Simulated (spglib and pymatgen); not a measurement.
The cell below is in an arbitrary setting: basis, origin, orientation and order of atoms are not standard.

```
CELL_PARAMETERS angstrom
      7.40123    -8.52071     9.70464
     -0.27354     2.10658   -20.77221
     16.98003   -11.03887    -2.04227
ATOMIC_POSITIONS crystal
  As 0.73761 0.47590 0.52940
  As 0.09993 0.33822 0.90046
  As 0.56716 0.80545 0.71304
  As 0.10526 0.84355 0.17494
  As 0.40127 0.63956 0.40046
  As 0.90843 0.14672 0.35858
  As 0.50571 0.24400 0.02940
  As 0.31421 0.05250 0.48752
  As 0.30888 0.54717 0.21304
  As 0.01287 0.75116 0.98752
  As 0.67653 0.91482 0.85858
  As 0.84698 0.58527 0.67494
  Ba 0.34438 0.08267 0.31044
  Ba 0.73276 0.47105 0.02503
  Ba 0.28525 0.52354 0.66560
  Ba 0.68138 0.91967 0.36295
  Ba 0.68567 0.92396 0.16560
  Ba 0.12889 0.86718 0.72238
  Ba 0.72847 0.46676 0.22238
  Ba 0.06976 0.30805 0.07754
  Ba 0.33686 0.07515 0.81044
  Ba 0.51930 0.25759 0.52503
  Ba 0.07728 0.31557 0.57754
  Ba 0.89484 0.13313 0.86295
  In 0.94982 0.68811 0.49713
  In 0.35804 0.09633 0.99713
  In 0.46432 0.70261 0.89085
  In 0.05610 0.29439 0.39085
```

Question: Determine the space group and list the independent atoms.

Answer: Orthorhombic, point group mmm, Pearson symbol oP28; the primitive cell holds 28 atoms. Sites, in one of the equivalent choices of origin:

Space group Pnma (No. 62); a = 14.139 Å, b = 4.653 Å, c = 14.644 Å, α = β = γ = 90.00°

```tsv
atom	site	symmetry	x	y	z
Ba	4c	.m.	0.0810	0.7500	0.3933
Ba	4c	.m.	0.1336	0.2500	0.9962
Ba	4c	.m.	0.2216	0.2500	0.7002
In	4c	.m.	0.4469	0.2500	0.2959
As	4c	.m.	0.2691	0.2500	0.3709
As	4c	.m.	0.4146	0.2500	0.1159
As	4c	.m.	0.0435	0.7500	0.1507
```

The structure is the DFT-relaxed one (GGA, GGA+U or r2SCAN) of Materials Project entry mp-620346. By spglib and pymatgen, symprec 0.01 Å.
